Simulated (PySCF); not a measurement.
PySCF 2.14.0, TPSSH/def2-svpd, df: [B]=N, charge +1, multiplicity 1, 3 atoms. The geometry is a generated start, not checked to be a minimum at this level.

- task = energy
- method = tpssh
- basis = def2-svpd
- two-electron scheme = density fitting
- mol.max_memory = 3000 MB
- mf.max_cycle = 100
- mf.conv_tol = 1e-09 (default)
- mf.grids.level = 3 (default)
- basis functions = 48
- grid points = 37760

```xyz
3

B      1.1544    -0.0170     0.0197
N     -0.0661    -0.0001    -0.0011
H     -1.0883     0.0171    -0.0185
```

Charge 1 and multiplicity 1 are set for this test and not shown to be the ground state.

With the defaults (mf.DIIS = CDIIS, mf.diis = true, mf.diis_damp = 0, mf.init_guess = minao, mf.diis_space = 8, mf.damp = 0, mf.diis_start_cycle = 1, mf.level_shift = 0) it converges in 12 Fock builds. One run each on 2 threads, 1 BLAS thread, with these changes:
- mf.diis = false, mf.damp = 0.7, mf.diis_start_cycle = 999
- mf.diis_space = 3
- mf.DIIS = EDIIS
- mf.diis_damp = 0.3
- mf.init_guess = mod_huckel
- mf.init_guess = atom
- mf.diis_space = 20
- mf.level_shift = 0.1 Hartree
- mf.diis = false

Question: Which of these changes keep the SCF from converging, or lead it to another solution?

Answer: No convergence: mf.DIIS = EDIIS; mf.diis = false (the run ends without SCF convergence in 100 cycles). The rest reach the solution of the defaults.

```json
[
 {"setting": "mf.diis_space = 3", "Fock builds": "11", "end": "same solution"},
 {"setting": "mf.init_guess = atom", "Fock builds": "11", "end": "same solution"},
 {"setting": "the defaults", "Fock builds": "12", "end": "same solution"},
 {"setting": "mf.diis_damp = 0.3", "Fock builds": "12", "end": "same solution"},
 {"setting": "mf.init_guess = mod_huckel", "Fock builds": "12", "end": "same solution"},
 {"setting": "mf.diis_space = 20", "Fock builds": "12", "end": "same solution"},
 {"setting": "mf.level_shift = 0.1 Hartree", "Fock builds": "16", "end": "same solution"},
 {"setting": "mf.diis = false, mf.damp = 0.7, mf.diis_start_cycle = 999", "Fock builds": "27", "end": "same solution"},
 {"setting": "mf.DIIS = EDIIS", "Fock builds": "101", "end": "no convergence"},
 {"setting": "mf.diis = false", "Fock builds": "101", "end": "no convergence"}
]
```
